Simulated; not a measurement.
Consider the formation energy of SrNbO3 (cubic perovskite, Pm-3m) from the elements. Reaction: Nb (bcc) + Sr (fcc) + 3/2 O2 (gas) → SrNbO3 (cubic perovskite). Negative: the products are lower in energy. The value is per atom of the solid.

SrNbO3 (cubic perovskite, Pm-3m), 5 atoms in the cell; this is a cell whose start was taken from, or built on, an entry of a structure database, and that this text hasn't matched to a measured one; spin state with PBE: run without spin, k-point mesh 8×8×8 on the run's own vectors.
```
CELL_PARAMETERS angstrom
      4.06217     0.00000     0.00000
      0.00000     4.06217     0.00000
      0.00000     0.00000     4.06217
ATOMIC_POSITIONS crystal
  Sr 0.50000 0.50000 0.50000
  Nb 0.00000 0.00000 0.00000
  O  0.00000 0.50000 0.00000
  O  0.50000 0.00000 0.00000
  O  0.00000 0.00000 0.50000
```

Nb (bcc, Im-3m), 1 atom in the cell; spin state with PBE: run without spin, k-point mesh 26×26×26 on the run's own vectors. Conventional cell: a = b = c = 3.312 Å, α = β = γ = 90.00°.

Sr (fcc, Fm-3m), 1 atom in the cell, k-point mesh 18×18×18 on the run's own vectors. Conventional cell: a = 6.0386 Å, b = 6.0386 Å, c = 6.0386 Å, α = 90.00°, β = 90.00°, γ = 90.00°.

An isolated O2 molecule (triplet) in a box of 11 × 11 × 13 Å.

Computed with an electronic-structure code (plane waves, PAW), the program's default PAW set, cutoff 500 eV. The structures are at rest with PBE; other levels are single points on them. Neutral cells; Fermi-Dirac smearing of at most 0.10 eV in the solids, energies taken to zero width. The lattices are those relaxed with PBE, so at other levels the solids can be strained. A dispersion term (D3(BJ), or D4 for r2SCAN) was computed beside these levels and is taken off wherever the name lacks it. The PAW files were made for PBE and serve at the other functionals too. Space groups of crystals are read within 0.01 Å. Nuclei at rest; no vibrational terms. The structures are the rest points that the relaxations reached, not proven lowest. The d electrons get no Hubbard U.

Question: Give the value at the level r2SCAN.

Answer: -3.09 eV/atom, for Nb (bcc) + Sr (fcc) + 3/2 O2 (gas) → SrNbO3 (cubic perovskite).

The program is an electronic-structure code.
